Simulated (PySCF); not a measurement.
CH6AsBO2, singlet, at a GFN2-xTB geometry; PySCF with CASCI(4,3)/STO-3G.

Input for PySCF:
```python
from pyscf import gto, scf, mcscf
import numpy

mol = gto.Mole()
mol.atom = '''
    B    -0.13471364    0.50138007   -0.42683358
    As    0.31868080   -0.57048455    1.25243375
    H    -0.94414102   -1.37119033    1.17625841
    H    -0.38160307    0.39258807    2.19084112
    O    -0.34004731    1.84176429   -0.51160688
    H    -0.29544956    2.33396218    0.30670364
    O    -0.17173255   -0.26200472   -1.53214347
    C    -0.43603637    0.22116946   -2.83459038
    H     0.32470165   -0.17916969   -3.50678239
    H    -1.41971924   -0.13335472   -3.14987994
    H    -0.41623011    1.31116112   -2.85574153
'''
mol.basis = 'sto-3g'
mol.verbose = 4
mol.build()

mf = scf.RHF(mol)
mf.kernel()
mc = mcscf.CASCI(mf, 3, 4)
mc.fix_spin_(ss=0.0)
mc.kernel()
occ = numpy.linalg.eigvalsh(mc.fcisolver.make_rdm1(mc.ci, mc.ncas, mc.nelecas))[::-1]
ss = mc.fcisolver.spin_square(mc.ci, mc.ncas, mc.nelecas)[0]
print('natural occupations', occ.round(4), ' <S^2>', round(ss, 4))
```

### Question
What does PySCF print? Leave out banner, timings and long lists.

### Answer

```
PySCF version 2.14.0

[INPUT] verbose = 4
[INPUT] num. atoms = 11
[INPUT] num. electrons = 66
[INPUT] charge = 0
[INPUT] spin (= nelec alpha-beta = 2S) = 0
[INPUT] symmetry False subgroup None
[INPUT] Mole.unit = angstrom
[INPUT] Symbol           X                Y                Z      unit          X                Y                Z       unit  Magmom
[INPUT]  1 B     -0.134713640000   0.501380070000  -0.426833580000 AA   -0.254571884843   0.947471016615  -0.806598566968 Bohr   0.0
[INPUT]  2 As     0.318680800000  -0.570484550000   1.252433750000 AA    0.602219433157  -1.078059557796   2.366756776662 Bohr   0.0
[INPUT]  3 H     -0.944141020000  -1.371190330000   1.176258410000 AA   -1.784167950768  -2.591174188352   2.222806246616 Bohr   0.0
[INPUT]  4 H     -0.381603070000   0.392588070000   2.190841120000 AA   -0.721125290593   0.741883932072   4.140089699235 Bohr   0.0
[INPUT]  5 O     -0.340047310000   1.841764290000  -0.511606880000 AA   -0.642596285295   3.480430094104  -0.966796886643 Bohr   0.0
[INPUT]  6 H     -0.295449560000   2.333962180000   0.306703640000 AA   -0.558318752023   4.410549305293   0.579585881007 Bohr   0.0
[INPUT]  7 O     -0.171732550000  -0.262004720000  -1.532143470000 AA   -0.324527486173  -0.495117164143  -2.895331541841 Bohr   0.0
[INPUT]  8 C     -0.436036370000   0.221169460000  -2.834590380000 AA   -0.823989319650   0.417949706518  -5.356599493527 Bohr   0.0
[INPUT]  9 H      0.324701650000  -0.179169690000  -3.506782390000 AA    0.613597190694  -0.338581643923  -6.626858295548 Bohr   0.0
[INPUT] 10 H     -1.419719240000  -0.133354720000  -3.149879940000 AA   -2.682880537376  -0.252003898218  -5.952410411861 Bohr   0.0
[INPUT] 11 H     -0.416230110000   1.311161120000  -2.855741530000 AA   -0.786560912698   2.477735421978  -5.396569374246 Bohr   0.0

nuclear repulsion = 322.031981151977
number of shells = 26
number of NR pGTOs = 132
number of NR cGTOs = 44
basis = sto-3g
ecp = {}

******** <class 'pyscf.scf.hf.RHF'> ********
method = RHF
initial guess = minao
damping factor = 0
level_shift factor = 0
DIIS = <class 'pyscf.scf.diis.CDIIS'>
diis_start_cycle = 1
diis_space = 8
diis_damp = 0
SCF conv_tol = 1e-09
SCF conv_tol_grad = None
SCF max_cycles = 50
direct_scf = True
direct_scf_tol = 1e-13
Set gradient conv threshold to 3.16228e-05
Initial guess from minao.
init E= -2420.010412337
  HOMO = -0.449389125754274  LUMO = 0.0159688080568527  gap/eV = 12.66303
cycle= 1 E= -2422.18290654989  delta_E= -2.17  |g|= 0.647  |ddm|= 3.95
  HOMO = -0.185897105292976  LUMO = 0.336966958889176  gap/eV = 14.22786
cycle= 2 E= -2422.33932599316  delta_E= -0.156  |g|= 0.172  |ddm|= 1.12
  HOMO = -0.242344074475545  LUMO = 0.349011637707171  gap/eV = 16.09161
cycle= 3 E= -2422.34861887906  delta_E= -0.00929  |g|= 0.0375  |ddm|= 0.247
  HOMO = -0.258846482312783  LUMO = 0.340573448691161  gap/eV = 16.31105
cycle= 4 E= -2422.3493079387  delta_E= -0.000689  |g|= 0.00868  |ddm|= 0.0721
  HOMO = -0.258777671118091  LUMO = 0.340383666419793  gap/eV = 16.30401
cycle= 5 E= -2422.34935481759  delta_E= -4.69e-05  |g|= 0.00218  |ddm|= 0.022
  HOMO = -0.258790067385483  LUMO = 0.340806766336734  gap/eV = 16.31586
cycle= 6 E= -2422.34935730363  delta_E= -2.49e-06  |g|= 0.000595  |ddm|= 0.00419
  HOMO = -0.259019648224802  LUMO = 0.340774544294451  gap/eV = 16.32123
cycle= 7 E= -2422.34935756881  delta_E= -2.65e-07  |g|= 0.00012  |ddm|= 0.00165
  HOMO = -0.259029833390692  LUMO = 0.340744187653789  gap/eV = 16.32068
cycle= 8 E= -2422.3493575787  delta_E= -9.89e-09  |g|= 3.82e-05  |ddm|= 0.000289
  HOMO = -0.259030030238192  LUMO = 0.340741040010092  gap/eV = 16.32060
cycle= 9 E= -2422.34935757996  delta_E= -1.26e-09  |g|= 8.48e-06  |ddm|= 0.000122
  HOMO = -0.259030347352675  LUMO = 0.340743306505305  gap/eV = 16.32067
cycle= 10 E= -2422.34935758003  delta_E= -6.59e-11  |g|= 1.7e-06  |ddm|= 2.68e-05
  HOMO = -0.259030089547462  LUMO = 0.340742844544609  gap/eV = 16.32065
Extra cycle  E= -2422.34935758004  delta_E= -6.82e-12  |g|= 6.87e-07  |ddm|= 3.32e-06
converged SCF energy = -2422.34935758004

******** <class 'pyscf.mcscf.casci.CASCI'> ********
CAS (2e+2e, 3o), ncore = 31, nvir = 10
natorb = False
canonicalization = True
sorting_mo_energy = False
******** <class 'pyscf.fci.addons.SpinPenaltyFCISolver'> ********
max. cycles = 200
conv_tol = 1e-08
davidson only = True
linear dependence = 1e-12
level shift = 0.001
max iter space = 12
nroots = 1
pspace_size = 400
spin = None
Density matrix diagonal elements [1.99881539e+00 1.99918550e+00 1.99910963e-03]
CASCI converged
CASCI E = -2422.35025264460  E(CI) = -2.99483748153079  S^2 = 0.0000000
natural occupations [1.9997 1.9983 0.002 ]  <S^2> 0.0
```
